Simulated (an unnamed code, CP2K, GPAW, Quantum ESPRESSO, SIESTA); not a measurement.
**TaF₃ (P1, 4 atoms in the cell) computed with different codes at matched settings**

Self-consistent single point.

```
CELL_PARAMETERS angstrom
      4.16665     0.00000     0.00000
      0.00000     4.16665     0.00000
      0.00000     0.00000     4.16665
ATOMIC_POSITIONS crystal
  Ta 0.99773 0.00449 0.00359
  F  0.99519 0.50058 0.99374
  F  0.49985 0.99635 0.00544
  F  0.00723 0.99857 0.49723
```
Moments meant for the start (each program seeds them in its own way; μB, in the order of the atoms Ta F F F): 1.0 0.0 0.0 0.0.

Shared settings, as the unnamed code writes them: kpoints.mp_grid.grid = 4 4 4; scf.occupations.method = gaussian; scf.occupations.width = 0.0073 Ry. Potentials and cutoffs stand in the table.

```json
[
 {"code": "SIESTA", "model": "GGA PBEsol, numerical atomic orbitals DZP, PseudoDojo PBEsol standard norm-conserving potentials (rewritten from UPF to PSML)", "pressure (GPa)": "-6.16", "largest force (eV/Å)": "0.565", "size of the net moment (μB/atom)": "0.50", "cutoff": "grid 400 Ry"},
 {"code": "Quantum ESPRESSO", "model": "PBEsol, SSSP 1.1.2 efficiency (PBE) pseudopotentials", "pressure (GPa)": "-4.18", "largest force (eV/Å)": "0.553", "size of the net moment (μB/atom)": "0.50", "cutoff": "40 Ry"},
 {"code": "CP2K", "model": "PBEsol, GPW, DZVP-MOLOPT-SR-GTH basis, GTH-PBE potentials (GTH_POTENTIALS)", "pressure (GPa)": "-4.48", "largest force (eV/Å)": "–", "size of the net moment (μB/atom)": "0.50", "cutoff": "grid 550 Ry"},
 {"code": "GPAW", "model": "PBEsol, GPAW PAW datasets PBEsol (made by gpaw-setup)", "pressure (GPa)": "–", "largest force (eV/Å)": "0.547", "size of the net moment (μB/atom)": "0.50", "cutoff": "900 eV"},
 {"code": "unnamed code", "model": "PBEsol, PAW files made with PBE", "pressure (GPa)": "-4.07", "largest force (eV/Å)": "0.534", "size of the net moment (μB/atom)": "0.50", "cutoff": "30.9 Ry"}
]
```

Size of the force on each atom (eV/Å): Sizes of forces hide their directions.

| code | Ta1 | F2 | F3 | F4 |
|---|---|---|---|---|
| SIESTA | 0.565 | 0.224 | 0.139 | 0.362 |
| Quantum ESPRESSO | 0.553 | 0.217 | 0.135 | 0.361 |
| GPAW | 0.547 | 0.213 | 0.134 | 0.355 |
| unnamed code | 0.534 | 0.207 | 0.131 | 0.345 |

A dash marks a value that a program does not give, or that is left out as unsure.

On the unnamed code's run: spin-orbit coupling is off. The program's own search went on from the first solution to a lower state.

The spread over the programs that give each value: pressure within 2.09 GPa; largest force within 0.031 eV/Å; size of the net moment within 0.00 μB/atom.

SIESTA and CP2K use small atom-centred bases, whose incompleteness enters pressures, forces and empty levels differently from a plane-wave cutoff. The unnamed code's pressure is given at a fixed set of plane waves, as the other plane-wave codes print theirs; with its correction for the finite basis it is -3.77 GPa (the shift of 0.30 GPa shows how far the cutoff is from converged). The pressure of GPAW is left out: its cutoff lies under the one at which its stress was checked. In the pressure, SIESTA (by 2.04) lies more than 1 GPa from the median of the plane-wave programs.

The shared mesh is coarse (it stands for a supercell whose shortest vector is 17 Å), so the values are not converged in it.

The starting cell comes from a database of computed structures (which also holds hypothetical and non-ambient phases and stackings), without a prior relaxation at this level. Its atoms were displaced at random from the sites of space group no. 221.

Keys are those of the unnamed code.
